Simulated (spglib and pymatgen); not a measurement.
```cif
data_Br6La12Si14
_chemical_formula_sum 'La12 Si14 Br6'
_space_group_name_H-M_alt 'Pmmn :1'
_space_group_IT_number 59
_space_group_name_Hall 'P 2 2ab -1ab'
_cell_length_a 4.15349
_cell_length_b 16.97593
_cell_length_c 11.89990
_cell_angle_alpha 90.000
_cell_angle_beta 90.000
_cell_angle_gamma 90.000
loop_
_space_group_symop_operation_xyz
  'x, y, z'
  '-x, -y, z'
  'x+1/2, -y+1/2, -z'
  '-x+1/2, y+1/2, -z'
  '-x+1/2, -y+1/2, -z'
  'x+1/2, y+1/2, -z'
  '-x, y, z'
  'x, -y, z'
loop_
_atom_site_label
_atom_site_type_symbol
_atom_site_symmetry_multiplicity
_atom_site_Wyckoff_symbol
_atom_site_fract_x
_atom_site_fract_y
_atom_site_fract_z
_atom_site_occupancy
La1 La 2 a 0.00000 0.00000 0.34210 1
La2 La 4 e 0.00000 0.25600 0.35650 1
La3 La 4 e 0.00000 0.38080 0.06600 1
La4 La 2 b 0.00000 0.50000 0.35800 1
Si1 Si 2 a 0.00000 0.00000 0.84660 1
Si2 Si 4 e 0.00000 0.37690 0.56380 1
Si3 Si 4 e 0.00000 0.12360 0.74450 1
Si4 Si 4 e 0.00000 0.12430 0.54190 1
Br1 Br 4 e 0.00000 0.19220 0.10780 1
Br2 Br 2 b 0.50000 0.00000 0.13770 1
```

Question: List the strongest reflections for Cu Kα radiation (λ = 1.54184 Å).

Answer: Simulated powder pattern, Cu Kα, λ = 1.54184 Å (kinematic, ideal powder, no thermal factors, no anomalous dispersion; the 30 strongest lines at most, above 1 %, up to 2θ = 90°):

```tsv
2θ (°)	I/Imax (%)	hkl
22.24	25	(041)
22.41	11	(003)
22.68	37	(101)
23.28	8.3	(111)
25.79	19	(042)
26.70	7.5	(112)
28.23	9.2	(122)
30.04	18	(004)
30.31	17	(052)
30.86	11	(043)
31.05	19	(141)
31.18	21	(103)
33.74	100	(142)
34.96	13	(151)
36.90	20	(044)
37.17	29	(104)
42.61	14	(080)
43.58	25	(200)
49.06	11	(145)
50.69	10	(182)
50.81	11	(046)
51.03	6.8	(106)
53.84	7.0	(204)
57.80	9.9	(184)
58.39	10	(244)
62.59	8.8	(280)
68.60	11	(186)
69.13	8.8	(246)
72.33	13	(1 12 2)+(2 10 1)
73.72	10	(342)
```

The structure is the DFT-relaxed one (GGA, GGA+U or r2SCAN) of Materials Project entry mp-29560. Analysis: spglib and pymatgen, 0.01 Å.
